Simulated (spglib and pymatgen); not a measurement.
## LiCoPO4: a form to analyse

Space group Pnma (No. 62); a = 10.197 Å, b = 6.026 Å, c = 4.763 Å, α = 90.00°, β = 90.00°, γ = 90.00°

```
atom  site  symmetry       x       y       z
----  ----  --------  ------  ------  ------
Li      4b        -1  0.0000  0.0000  0.5000
Co      4c       .m.  0.2757  0.2500  0.4803
P       4c       .m.  0.0929  0.2500  0.9118
O       4c       .m.  0.0997  0.2500  0.2345
O       4c       .m.  0.0503  0.7500  0.2027
O       8d         1  0.1623  0.0448  0.7710
```

Primitive lattice vectors (Å):
```
10.1969   0.0000   0.0000
 0.0000   6.0255   0.0000
 0.0000   0.0000   4.7628
```

Q: Give the reciprocal lattice vectors (with 2π) and the volume of the Brillouin zone.

A: rows in 1/Å:
```
0.6162  0.0000  0.0000
0.0000  1.0428  0.0000
0.0000  0.0000  1.3192
```

Zone volume 0.8477 Å⁻³.

Q: How many irreducible k-points remain of a Γ-centred 6×8×10 mesh, with time reversal?

A: 120 of 480.

Coordinates from mp-18915 of the Materials Project (computed, not measured). By spglib and pymatgen, symprec 0.01 Å.
